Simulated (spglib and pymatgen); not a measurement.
Lu3Ga9Pd2 in Immm

Space group Immm (No. 71); a = 4.270 Å, b = 9.461 Å, c = 12.411 Å, α = β = γ = 90.00°

```csv
atom,site,symmetry,x,y,z
Lu,2c,mmm,0.0000,0.0000,0.5000
Lu,4i,mm2,0.0000,0.0000,0.2002
Ga,8l,m..,0.0000,0.2826,0.3632
Ga,8l,m..,0.0000,0.3678,0.1551
Ga,2b,mmm,0.5000,0.0000,0.0000
Pd,4g,m2m,0.0000,0.1810,0.0000
```

Task: List all atoms of the conventional cell.

Result: 28 atoms, in fractional coordinates:

```csv
atom,x,y,z
Lu,0.0000,0.0000,0.5000
Lu,0.5000,0.5000,0.0000
Lu,0.0000,0.0000,0.2002
Lu,0.0000,0.0000,0.7998
Lu,0.5000,0.5000,0.2998
Lu,0.5000,0.5000,0.7002
Ga,0.0000,0.2826,0.3632
Ga,0.0000,0.2826,0.6368
Ga,0.0000,0.7174,0.3632
Ga,0.0000,0.7174,0.6368
Ga,0.5000,0.2174,0.1368
Ga,0.5000,0.2174,0.8632
Ga,0.5000,0.7826,0.1368
Ga,0.5000,0.7826,0.8632
Ga,0.0000,0.3678,0.1551
Ga,0.0000,0.3678,0.8449
Ga,0.0000,0.6322,0.1551
Ga,0.0000,0.6322,0.8449
Ga,0.5000,0.1322,0.3449
Ga,0.5000,0.1322,0.6551
Ga,0.5000,0.8678,0.3449
Ga,0.5000,0.8678,0.6551
Ga,0.0000,0.5000,0.5000
Ga,0.5000,0.0000,0.0000
Pd,0.0000,0.1810,0.0000
Pd,0.0000,0.8190,0.0000
Pd,0.5000,0.3190,0.5000
Pd,0.5000,0.6810,0.5000
```

The structure is the DFT-relaxed one (GGA, GGA+U or r2SCAN) of Materials Project entry mp-1104225. (spglib and pymatgen; tolerance 0.01 Å.)
